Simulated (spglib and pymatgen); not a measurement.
Space group Amm2 (No. 38); a = 4.215 Å, b = 3.947 Å, c = 22.610 Å, α = 90.00°, β = 90.00°, γ = 90.00°

| atom | site | symmetry | x | y | z |
|---|---|---|---|---|---|
| Yb | 2a | mm2 | 0.0000 | 0.0000 | 0.9967 |
| Yb | 2a | mm2 | 0.0000 | 0.0000 | 0.6602 |
| Ge | 2a | mm2 | 0.0000 | 0.0000 | 0.2788 |
| Ge | 2a | mm2 | 0.0000 | 0.0000 | 0.3889 |
| Ge | 2b | mm2 | 0.5000 | 0.5000 | 0.0396 |
| Ge | 2b | mm2 | 0.5000 | 0.5000 | 0.6060 |
| Ge | 2b | mm2 | 0.5000 | 0.5000 | 0.3940 |
| Ge | 2b | mm2 | 0.5000 | 0.5000 | 0.2832 |
| Pd | 2b | mm2 | 0.5000 | 0.5000 | 0.7146 |

### Question
Which lines does a powder of this crystal give with Fe Kα radiation (λ = 1.93735 Å)?

### Answer
Simulated powder pattern, Fe Kα, λ = 1.93735 Å (kinematic, ideal powder, no thermal factors, no anomalous dispersion; the 30 strongest lines at most, above 1 %, up to 2θ = 90°):

```json
[
 {"2θ (°)": "9.83", "d (Å)": "11.305", "I/Imax (%)": "17", "hkl": "(002)"},
 {"2θ (°)": "19.73", "d (Å)": "5.653", "I/Imax (%)": "5.0", "hkl": "(004)"},
 {"2θ (°)": "28.40", "d (Å)": "3.949", "I/Imax (%)": "3.7", "hkl": "(102)"},
 {"2θ (°)": "32.17", "d (Å)": "3.497", "I/Imax (%)": "11", "hkl": "(013)"},
 {"2θ (°)": "33.32", "d (Å)": "3.379", "I/Imax (%)": "5.4", "hkl": "(104)"},
 {"2θ (°)": "38.02", "d (Å)": "2.974", "I/Imax (%)": "4.0", "hkl": "(015)"},
 {"2θ (°)": "40.09", "d (Å)": "2.826", "I/Imax (%)": "9.6", "hkl": "(008)"},
 {"2θ (°)": "40.34", "d (Å)": "2.809", "I/Imax (%)": "26", "hkl": "(106)"},
 {"2θ (°)": "42.19", "d (Å)": "2.691", "I/Imax (%)": "100", "hkl": "(113)"},
 {"2θ (°)": "45.60", "d (Å)": "2.500", "I/Imax (%)": "9.6", "hkl": "(017)"},
 {"2θ (°)": "46.99", "d (Å)": "2.430", "I/Imax (%)": "12", "hkl": "(115)"},
 {"2θ (°)": "48.74", "d (Å)": "2.347", "I/Imax (%)": "6.6", "hkl": "(108)"},
 {"2θ (°)": "50.74", "d (Å)": "2.261", "I/Imax (%)": "4.3", "hkl": "(0 0 10)"},
 {"2θ (°)": "53.56", "d (Å)": "2.150", "I/Imax (%)": "13", "hkl": "(117)"},
 {"2θ (°)": "54.39", "d (Å)": "2.119", "I/Imax (%)": "19", "hkl": "(019)"},
 {"2θ (°)": "54.73", "d (Å)": "2.107", "I/Imax (%)": "23", "hkl": "(200)"},
 {"2θ (°)": "58.18", "d (Å)": "1.992", "I/Imax (%)": "5.4", "hkl": "(1 0 10)"},
 {"2θ (°)": "58.79", "d (Å)": "1.974", "I/Imax (%)": "19", "hkl": "(020)"},
 {"2θ (°)": "64.19", "d (Å)": "1.823", "I/Imax (%)": "4.1", "hkl": "(0 1 11)"},
 {"2θ (°)": "64.92", "d (Å)": "1.805", "I/Imax (%)": "3.6", "hkl": "(213)"},
 {"2θ (°)": "68.55", "d (Å)": "1.720", "I/Imax (%)": "7.9", "hkl": "(1 0 12)"},
 {"2θ (°)": "69.97", "d (Å)": "1.689", "I/Imax (%)": "4.1", "hkl": "(208)"},
 {"2θ (°)": "70.75", "d (Å)": "1.673", "I/Imax (%)": "5.1", "hkl": "(1 1 11)"},
 {"2θ (°)": "73.54", "d (Å)": "1.618", "I/Imax (%)": "3.6", "hkl": "(028)"},
 {"2θ (°)": "73.72", "d (Å)": "1.615", "I/Imax (%)": "10", "hkl": "(126)+(0 0 14)"},
 {"2θ (°)": "73.91", "d (Å)": "1.611", "I/Imax (%)": "4.9", "hkl": "(217)"},
 {"2θ (°)": "80.82", "d (Å)": "1.494", "I/Imax (%)": "13", "hkl": "(219)"},
 {"2θ (°)": "84.51", "d (Å)": "1.441", "I/Imax (%)": "15", "hkl": "(220)"},
 {"2θ (°)": "87.39", "d (Å)": "1.402", "I/Imax (%)": "3.7", "hkl": "(1 2 10)"},
 {"2θ (°)": "89.27", "d (Å)": "1.379", "I/Imax (%)": "3.6", "hkl": "(2 1 11)"}
]
```

Coordinates from mp-1087231 of the Materials Project (computed, not measured). Analysis: spglib and pymatgen, 0.01 Å.
